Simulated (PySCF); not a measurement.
Gas-phase reaction: SiCl₄ → SiCl + 3 Cl

Computed with PySCF (xtb for GFN2) and rigid-rotor harmonic-oscillator thermochemistry at 1 bar. 'Table' is the NASA 1993 thermochemical table (part measured, part estimated). After a fit of one offset per element over all species, the range-separated, M06-2X, PBE0/def2-QZVP and CCSD(T)/def2-TZVPP enthalpies, where run, lie to one side of the table for SiCl (-55 kJ/mol): a fault of the table's entry, another state or a shared error of the levels is possible; this was not checked at source. † marks an energy on the PBE0/def2-TZVP geometry and frequencies; other levels use their own. CCSD(T) freezes the core. 6-31G* has spherical d functions here. Open shells (unrestricted): SiCl (multiplicity 2), Cl (multiplicity 2); the rest are closed-shell singlets. GFN2 has no spin-polarisation term. Spin-orbit splitting is ignored; it lowers the true energy and changes the entropy of SiCl, Cl. B3LYP is the form with VWN-RPA correlation. For this reaction the table lies outside the span of B3LYP, CCSD(T), M06-2X, MP2, PBE0, r2SCAN, ωB97M-V, ωB97X-V in their largest bases here; which side is off was not settled. CCSD(T) isn't extrapolated to the basis-set limit. The table's entry may be an old estimate for SiCl₄, SiCl (not checked at source).

| level | ΔH°(298 K), kJ |
|---|---|
| table | 1225.0 |
| B3LYP/6-31G* | ___ |
| CCSD(T)/def2-SVP† | 1054.7 |
| CCSD(T)/def2-TZVPP† | 1133.6 |
| GFN2-xTB | ___ |
| HF/6-31G* | ___ |
| HF/def2-TZVP† | 883.0 |
| PBE/def2-SVP | ___ |
| LDA/def2-TZVP† | 1346.9 |
| ωB97M-V/def2-TZVP† | 1190.2 |
| ωB97X-V/def2-TZVP† | 1186.4 |

**Question.** Some entries are withheld; supply them.

**Answer.** 
- B3LYP/6-31G*, ΔH°(298 K), kJ: 1053.0
- GFN2-xTB, ΔH°(298 K), kJ: 1071.8
- HF/6-31G*, ΔH°(298 K), kJ: 825.2
- PBE/def2-SVP, ΔH°(298 K), kJ: 1157.7
